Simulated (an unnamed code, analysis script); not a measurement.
# CaMn2As2: non-collinear orders, part 2 of 3

Do the moments of CaMn2As2 prefer to cant? Several patterns are started on spinors.

unnamed code; PBEsol, PAW set soft_1 (files made for PBE).

So far, largest spin moment in the atom's sphere (μB): step 2 (starting state) 2.47.

### Step 4. Start: ferro

Level of this step: unnamed-code DFT on spinors from a typed pattern of moment directions; PBEsol, PAW set soft_1; PAW set soft_1 (unnamed code).

The parallel pattern comes first.

input.yaml

```yaml
crystal:
  lattice:
    - [4.0003377127, 0.0, 0.0]
    - [-2.0001688564, 3.4643940829, 0.0]
    - [0.0, 0.0, 13.99107]
  atoms:
    - { symbol: Ca, position: [0.0, 0.0, 0.0] }
    - { symbol: Ca, position: [0.0, 0.0, 0.5] }
    - { symbol: Mn, position: [0.33333333, 0.66666667, 0.3079345], spin: 2.48, spin_axis: [0.0, 0.0, 1.0] }
    - { symbol: Mn, position: [0.33333333, 0.66666667, 0.8079345], spin: 2.48, spin_axis: [0.0, 0.0, 1.0] }
    - { symbol: Mn, position: [0.66666667, 0.33333333, 0.1920655], spin: 2.48, spin_axis: [0.0, 0.0, 1.0] }
    - { symbol: Mn, position: [0.66666667, 0.33333333, 0.6920655], spin: 2.48, spin_axis: [0.0, 0.0, 1.0] }
    - { symbol: As, position: [0.66666667, 0.33333333, 0.3645495] }
    - { symbol: As, position: [0.66666667, 0.33333333, 0.8645495] }
    - { symbol: As, position: [0.33333333, 0.66666667, 0.1354505] }
    - { symbol: As, position: [0.33333333, 0.66666667, 0.6354505] }
kpoints:
  mp_grid: { grid: [11, 11, 3] }
hamiltonian:
  xc: pbesol
  pseudopotentials: { kind: paw, paw: { folder: soft_1 }, xc_functional: pbe }
scf:
  occupations: { method: fermi_dirac, width: 0.05 }
  max_iter: 120
  convergence: { dr2_threshold: 1.0e-08 }
  lower_state_search: "off"
basis:
  ecutwfc: 420.0
magnetization:
  noncollinear: true
```

Run with:

```bash
$ dft run input.yaml --threads 2 --pin off --max-ram 5632MiB --backend cpu --events-out ev --progress --plain --runs-dir out
```

Numbers of over 12 decimals in the logs are rounded to 6 here.

Output:

```text
[...]
Crystal: 10 atoms, lattice volume = 193.899 Å³
Basis set: ecut = 420 eV, 3815 PW (Γ)
Bands: 168, of which v1, the nominal top of the filled ones, is band 140 counted from 1 (139 counted from 0)
Symmetry: 24 space group operations + 24 with time reversal
Moments: of one size on atoms that these operations exchange, one fixing the others by the rotation that the starting moments gave each, and all in one plane where the starting moments lie in one or along one axis (crystal.symmetry.detect: false holds none)
k-points: 42 of 363
[...]
Starting moments: Σ|m| = 9.92 μB on 4 of 10 sites
[...]
SCF iter   1: F=—  HF=-38322.313549 eV  |F-HF|=—  |Δ(HF+E_count)|=         —  Δρ=9.85e-2  dr2=2.24e1  dr2_m=1.86e-1  ethr=3.10e-3  |M|=8.70e0 ∫|m|=9.94e0 μB  |m|>n=0.0e0 m-floor=0.0e0 τ_xc=0.0e0  β_m=1.00  ⟨swp⟩=7.0  Hψ=27110  notcnv=0  defer=65
[...]
spin=Noncollinear: Kerker preconditioning applied to the charge; magnetization (m_x, m_y, m_z) channels mix plain (no charge-response kernel on spin).
SCF iter   2: F=—  HF=-38320.396909 eV  |F-HF|=—  |Δ(HF+E_count)|=    1.92e0  Δρ=3.98e-2  dr2=5.22e0  dr2_m=6.98e-2  ethr=3.10e-3  |M|=9.07e0 ∫|m|=1.04e1 μB  |m|>n=0.0e0 m-floor=0.0e0 τ_xc=0.0e0  β_m=1.00  ⟨swp⟩=3.2  Hψ=15223  notcnv=0  defer=363
[...]
SCF iter   6: F=—  HF=-38318.906573 eV  |F-HF|=—  |Δ(HF+E_count)|=   1.08e-4  Δρ=2.87e-3  dr2=2.61e-2  dr2_m=2.25e-3  ethr=1.25e-4  |M|=1.01e1 ∫|m|=1.12e1 μB  |m|>n=0.0e0 m-floor=0.0e0 τ_xc=0.0e0  β_m=0.30  ⟨swp⟩=2.3  Hψ=10136  notcnv=0  defer=416
[...]
spin-set hold released at iteration 6 (site moments contracting): the magnetisation degrees of freedom join the quasi-Newton model from the next iteration; the mixer history was flushed
SCF iter   7: F=—  HF=-38318.922367 eV  |F-HF|=—  |Δ(HF+E_count)|=   1.58e-2  Δρ=2.94e-3  dr2=1.19e-2  dr2_m=3.85e-3  ethr=1.86e-5  |M|=1.01e1 ∫|m|=1.12e1 μB  |m|>n=0.0e0 m-floor=0.0e0 τ_xc=0.0e0  β_m=0.65  ⟨swp⟩=2.0  Hψ=10931  notcnv=0  defer=416
[...]
SCF iter  18: F=-38318.946409 eV  HF=-38318.946409 eV  |F-HF|=8.00e-11  |Δ(HF+E_count)|=  4.58e-10  Δρ=2.28e-7  dr2=1.52e-10  dr2_m=9.35e-13  ethr=2.53e-12  |M|=1.03e1 ∫|m|=1.15e1 μB  |m|>n=0.0e0 m-floor=0.0e0 τ_xc=0.0e0  ⟨swp⟩=1.0  Hψ=15292  notcnv=0
SCF 1 converged in 18 iterations: F = -38318.946409 eV  dr2 = 1.52e-10
[...]
SCF converged after 18 iterations
Stability not checked: this state was not tested for a lower state beside it, because this non-collinear magnet's GGA is evaluated by the locally collinear projection, under which the energy is not smooth in the magnetisation (locally_collinear_gga; see scf.lower_state_search)
[...]
Magnetization: |M| = 10.3189 μB,  M = (+0.0000, +0.0000, +10.3189) μB
Absolute magnetization: 11.4856 μB (∫|m|, with the PAW one-centre terms)
Moment direction: held on its axis by an average over the rotations of spin about it
  site 0: m = (+0.0000, +0.0000, -0.0039) μB, |m| = 0.0039 μB  (R = 1.23 Å)
  site 1: m = (+0.0000, +0.0000, -0.0039) μB, |m| = 0.0039 μB  (R = 1.23 Å)
  site 2: m = (+0.0000, +0.0000, +2.4819) μB, |m| = 2.4819 μB  (R = 1.00 Å)
  site 3: m = (+0.0000, +0.0000, +2.4819) μB, |m| = 2.4819 μB  (R = 1.00 Å)
  site 4: m = (+0.0000, +0.0000, +2.4819) μB, |m| = 2.4819 μB  (R = 1.00 Å)
  site 5: m = (+0.0000, +0.0000, +2.4819) μB, |m| = 2.4819 μB  (R = 1.00 Å)
  site 6: m = (+0.0000, +0.0000, -0.0863) μB, |m| = 0.0863 μB  (R = 1.00 Å)
  site 7: m = (+0.0000, +0.0000, -0.0863) μB, |m| = 0.0863 μB  (R = 1.00 Å)
  site 8: m = (+0.0000, +0.0000, -0.0863) μB, |m| = 0.0863 μB  (R = 1.00 Å)
  site 9: m = (+0.0000, +0.0000, -0.0863) μB, |m| = 0.0863 μB  (R = 1.00 Å)
Free energy (F): -38318.946409 eV
[...]
Internal energy: -38318.885841 eV  (E = F + TS)
E sigma→0 (E₀):  -38318.916125 eV
Entropy (-TS):   -0.060568 eV (-6.057 meV/atom)
Fermi energy:    10.828151 eV
[...]
```

Run time: 5.1 min. Hardware: 2 threads of Arm Neoverse V2, shared host; peak memory 2.4 GiB; 10 min of CPU time.

It ends ferromagnetic; the largest site carries 2.48 μB.

Spin moment in the atom's sphere by atom:

| atom | x (μB) | y (μB) | z (μB) | size |
| --- | --- | --- | --- | --- |
| Ca1 | 0.00 | 0.00 | 0.00 | 0.00 |
| Ca2 | 0.00 | 0.00 | 0.00 | 0.00 |
| Mn3 | 0.00 | 0.00 | 2.48 | 2.48 |
| Mn4 | 0.00 | 0.00 | 2.48 | 2.48 |
| Mn5 | 0.00 | 0.00 | 2.48 | 2.48 |
| Mn6 | 0.00 | 0.00 | 2.48 | 2.48 |
| As7 | 0.00 | 0.00 | -0.09 | 0.09 |
| As8 | 0.00 | 0.00 | -0.09 | 0.09 |
| As9 | 0.00 | 0.00 | -0.09 | 0.09 |
| As10 | 0.00 | 0.00 | -0.09 | 0.09 |

### Step 5. Start: 90 degrees in a plane

A symmetric pattern; a run keeps it where it is stationary.

input.yaml, the sections that differ from step 4:

```yaml
crystal:
  lattice:
    - [4.0003377127, 0.0, 0.0]
    - [-2.0001688564, 3.4643940829, 0.0]
    - [0.0, 0.0, 13.99107]
  atoms:
    - { symbol: Ca, position: [0.0, 0.0, 0.0] }
    - { symbol: Ca, position: [0.0, 0.0, 0.5] }
    - { symbol: Mn, position: [0.33333333, 0.66666667, 0.3079345], spin: 2.48, spin_axis: [1.0, 0.0, 0.0] }
    - { symbol: Mn, position: [0.33333333, 0.66666667, 0.8079345], spin: 2.48, spin_axis: [0.0, 1.0, 0.0] }
    - { symbol: Mn, position: [0.66666667, 0.33333333, 0.1920655], spin: 2.48, spin_axis: [-1.0, 0.0, 0.0] }
    - { symbol: Mn, position: [0.66666667, 0.33333333, 0.6920655], spin: 2.48, spin_axis: [0.0, -1.0, 0.0] }
    - { symbol: As, position: [0.66666667, 0.33333333, 0.3645495] }
    - { symbol: As, position: [0.66666667, 0.33333333, 0.8645495] }
    - { symbol: As, position: [0.33333333, 0.66666667, 0.1354505] }
    - { symbol: As, position: [0.33333333, 0.66666667, 0.6354505] }
output:
  write_density: true
  write_potential: true
  elf: true
  volumetric_format: npy
# kpoints, hamiltonian, scf, basis, magnetization: as in step 4
```

Output:

```text
[...]
Crystal: 10 atoms, lattice volume = 193.899 Å³
Basis set: ecut = 420 eV, 3815 PW (Γ)
Bands: 168, of which v1, the nominal top of the filled ones, is band 140 counted from 1 (139 counted from 0)
Symmetry: 24 space group operations + 24 with time reversal
[...]
k-points: 42 of 363
[...]
Starting moments: Σ|m| = 9.92 μB on 4 of 10 sites
[...]
k-point 0: bands = [... 136 lower, 11.3948, 11.3948, 11.3948, 11.3948, 12.2136, 12.2136, 12.2415, 12.2415, ... 24 higher]
  k-point 1: bands = [... 136 lower, 11.3544, 11.3544, 11.3544, 11.3544, 12.2450, 12.2450, 12.2450, 12.2450, ... 24 higher]
  k-point 2: bands = [... 136 lower, 11.1595, 11.1595, 11.2892, 11.2892, 11.8010, 11.8010, 12.0105, 12.0105, ... 24 higher]
  k-point 41: bands = [... 136 lower, 9.7836, 9.7836, 9.8012, 9.8012, 11.3254, 11.3254, 11.3270, 11.3270, ... 24 higher]
[key lines of the parts left out:]
SCF converged after 47 iterations
Magnetization: |M| = 0.0000 μB,  M = (+0.0000, +0.0000, -0.0000) μB
Free energy (F): -38319.706609 eV
Fermi energy:    11.094715 eV
```

The job ended after 15 min (2 threads; peak memory 2.4 GiB; 30 min of CPU time).

It ends antiferromagnetic; the largest site carries 3.13 μB.

Spin moment in the atom's sphere by atom:

| atom | x (μB) | y (μB) | z (μB) | size |
| --- | --- | --- | --- | --- |
| Ca1 | 0.00 | 0.00 | 0.00 | 0.00 |
| Ca2 | 0.00 | 0.00 | 0.00 | 0.00 |
| Mn3 | 2.21 | 2.21 | 0.00 | 3.13 |
| Mn4 | 2.21 | 2.21 | 0.00 | 3.13 |
| Mn5 | -2.21 | -2.21 | 0.00 | 3.13 |
| Mn6 | -2.21 | -2.21 | 0.00 | 3.13 |
| As7 | -0.01 | -0.01 | 0.00 | 0.01 |
| As8 | -0.01 | -0.01 | 0.00 | 0.01 |
| As9 | 0.01 | 0.01 | 0.00 | 0.01 |
| As10 | 0.01 | 0.01 | 0.00 | 0.01 |

### Step 6. Start: random 2

Random directions favour no pattern, so the moments can find one that was not thought of.

input.yaml, the sections that differ from step 5:

```yaml
crystal:
  lattice:
    - [4.0003377127, 0.0, 0.0]
    - [-2.0001688564, 3.4643940829, 0.0]
    - [0.0, 0.0, 13.99107]
  atoms:
    - { symbol: Ca, position: [0.0, 0.0, 0.0] }
    - { symbol: Ca, position: [0.0, 0.0, 0.5] }
    - { symbol: Mn, position: [0.33333333, 0.66666667, 0.3079345], spin: 2.48, spin_axis: [0.622863, 0.039289, 0.781344] }
    - { symbol: Mn, position: [0.33333333, 0.66666667, 0.8079345], spin: 2.48, spin_axis: [0.902143, -0.239757, 0.358684] }
    - { symbol: Mn, position: [0.66666667, 0.33333333, 0.1920655], spin: 2.48, spin_axis: [0.867126, 0.462398, -0.185151] }
    - { symbol: Mn, position: [0.66666667, 0.33333333, 0.6920655], spin: 2.48, spin_axis: [0.562169, -0.229487, 0.794545] }
    - { symbol: As, position: [0.66666667, 0.33333333, 0.3645495] }
    - { symbol: As, position: [0.66666667, 0.33333333, 0.8645495] }
    - { symbol: As, position: [0.33333333, 0.66666667, 0.1354505] }
    - { symbol: As, position: [0.33333333, 0.66666667, 0.6354505] }
# kpoints, hamiltonian, scf, basis, magnetization: as in step 5
# output: removed
```

Output:

```text
Engine: dft, aarch64-unknown-linux-gnu
Pseudopotentials: kind: paw
Pseudopotential: Ca, paw, valence charge 10, recommended cutoff 420 eV (normal), soft_1/Ca.paw
Pseudopotential: Mn, paw, valence charge 15, recommended cutoff 420 eV (normal), soft_1/Mn.paw
Pseudopotential: As, paw, valence charge 15, recommended cutoff 420 eV (normal), soft_1/As.paw
Functional definition: PBEsol
  exchange = pbesol_x
  correlation = pbesol_c
Crystal: 10 atoms, lattice volume = 193.899 Å³
Basis set: ecut = 420 eV, 3815 PW (Γ)
[...]
SCF iter  86: F=—  HF=-38319.053396 eV  |F-HF|=—  |Δ(HF+E_count)|=   8.83e-4  Δρ=4.42e-3  dr2=2.03e-2  dr2_m=1.80e-2  ethr=2.92e-7  |M|=7.55e0 ∫|m|=1.22e1 μB  |m|>n=0.0e0 m-floor=0.0e0 τ_xc=1.1e-1 mc-row=0.0e0  β_m=0.38  ⟨swp⟩=2.1  Hψ=23229  notcnv=0  defer=799
SCF iter  87: F=—  HF=-38319.059952 eV  |F-HF|=—  |Δ(HF+E_count)|=   6.56e-3  Δρ=4.93e-3  dr2=5.24e-3  dr2_m=1.79e-2  ethr=2.92e-7  |M|=7.50e0 ∫|m|=1.22e1 μB  |m|>n=0.0e0 m-floor=0.0e0 τ_xc=1.0e-1 mc-row=0.0e0  β_m=0.71  ⟨swp⟩=3.0  Hψ=27034  notcnv=0  defer=799
```

The job ended after 43 min (2 threads; peak memory 3.6 GiB).

The run was cut off at the time left to it in the session, and no result is taken from it.

### Step 7. Start: collinear ++--

input.yaml, the sections that differ from step 6:

```yaml
crystal:
  lattice:
    - [4.0003377127, 0.0, 0.0]
    - [-2.0001688564, 3.4643940829, 0.0]
    - [0.0, 0.0, 13.99107]
  atoms:
    - { symbol: Ca, position: [0.0, 0.0, 0.0] }
    - { symbol: Ca, position: [0.0, 0.0, 0.5] }
    - { symbol: Mn, position: [0.33333333, 0.66666667, 0.3079345], spin: 2.48, spin_axis: [0.0, 0.0, 1.0] }
    - { symbol: Mn, position: [0.33333333, 0.66666667, 0.8079345], spin: 2.48, spin_axis: [0.0, 0.0, 1.0] }
    - { symbol: Mn, position: [0.66666667, 0.33333333, 0.1920655], spin: 2.48, spin_axis: [0.0, 0.0, -1.0] }
    - { symbol: Mn, position: [0.66666667, 0.33333333, 0.6920655], spin: 2.48, spin_axis: [0.0, 0.0, -1.0] }
    - { symbol: As, position: [0.66666667, 0.33333333, 0.3645495] }
    - { symbol: As, position: [0.66666667, 0.33333333, 0.8645495] }
    - { symbol: As, position: [0.33333333, 0.66666667, 0.1354505] }
    - { symbol: As, position: [0.33333333, 0.66666667, 0.6354505] }
# kpoints, hamiltonian, scf, basis, magnetization: as in step 6
```

Output:

```text
[...]
Crystal: 10 atoms, lattice volume = 193.899 Å³
Basis set: ecut = 420 eV, 3815 PW (Γ)
Bands: 168, of which v1, the nominal top of the filled ones, is band 140 counted from 1 (139 counted from 0)
Symmetry: 24 space group operations + 24 with time reversal
[...]
k-points: 42 of 363
[...]
Starting moments: Σ|m| = 9.92 μB on 4 of 10 sites
[...]
site 7: m = (+0.0000, +0.0000, -0.0115) μB, |m| = 0.0115 μB  (R = 1.00 Å)
  site 8: m = (+0.0000, +0.0000, +0.0115) μB, |m| = 0.0115 μB  (R = 1.00 Å)
  site 9: m = (+0.0000, +0.0000, +0.0115) μB, |m| = 0.0115 μB  (R = 1.00 Å)
Free energy (F): -38319.706609 eV
[...]
Internal energy: -38319.657287 eV  (E = F + TS)
E sigma→0 (E₀):  -38319.681948 eV
Entropy (-TS):   -0.049322 eV (-4.932 meV/atom)
Fermi energy:    11.094711 eV
[...]
[key lines of the parts left out:]
SCF converged after 18 iterations
Magnetization: |M| = 0.0000 μB,  M = (+0.0000, +0.0000, -0.0000) μB
```

Run time: 4.8 min. Hardware: 2 threads; peak memory 2.4 GiB.

It ends antiferromagnetic; the largest site carries 3.13 μB.

Spin moment in the atom's sphere by atom:

| atom | x (μB) | y (μB) | z (μB) | size |
| --- | --- | --- | --- | --- |
| Ca1 | 0.00 | 0.00 | 0.00 | 0.00 |
| Ca2 | 0.00 | 0.00 | 0.00 | 0.00 |
| Mn3 | 0.00 | 0.00 | 3.13 | 3.13 |
| Mn4 | 0.00 | 0.00 | 3.13 | 3.13 |
| Mn5 | 0.00 | 0.00 | -3.13 | 3.13 |
| Mn6 | 0.00 | 0.00 | -3.13 | 3.13 |
| As7 | 0.00 | 0.00 | -0.01 | 0.01 |
| As8 | 0.00 | 0.00 | -0.01 | 0.01 |
| As9 | 0.00 | 0.00 | 0.01 | 0.01 |
| As10 | 0.00 | 0.00 | 0.01 | 0.01 |

(Part 2 of 3 ends here.)

[Logs and program files are shortened in this print: banners, set-up blocks, solver, clock and traceback lines can be left out without a mark of their own.]

[Logs are printed without paths, hosts, clocks, repeated set-up lines and the standing remarks that a program may print on its own settings, such as how far it seeks lower states.]

[Hosts, paths, dates, database ids (printed as entryN), source tags and the programs' standing remarks are cut or masked in the printed files.]
